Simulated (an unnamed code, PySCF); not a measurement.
Caution: the highest occupied level lies above zero, so the state may not be bound. This singlet lies 1.05 eV below the relaxed triplet at the level frozen-core CCSD(T)/aug-cc-pVTZ // PBE0-D3(BJ)/def2-TZVPD (unnamed code).

## H3AlFSi, SMILES `[F][Al-][SiH3]` (lower singlet) (charge -1, multiplicity 1)

The numbers are results of PBE-D3(BJ)/def2-TZVPD // PBE0-D3(BJ)/def2-TZVPD run with PySCF, not measurements.

| Property | Value |
|---|---|
| HOMO | 0.47 eV |
| total energy | -17233.93 eV |
| cost | very roughly 40 core-seconds |

Bonds (Å): F1–Al2 1.720, Al2–Si3 2.690, Si3–H4 1.520, Si3–H5 1.518, Si3–H6 1.519. Angles (°): F1–Al2–Si3 98.8, Al2–Si3–H4 126.5, Al2–Si3–H5 112.9, Al2–Si3–H6 111.7, H4–Si3–H5 101.0, H4–Si3–H6 100.9, H5–Si3–H6 100.1.
Charge -1, spin multiplicity 1.
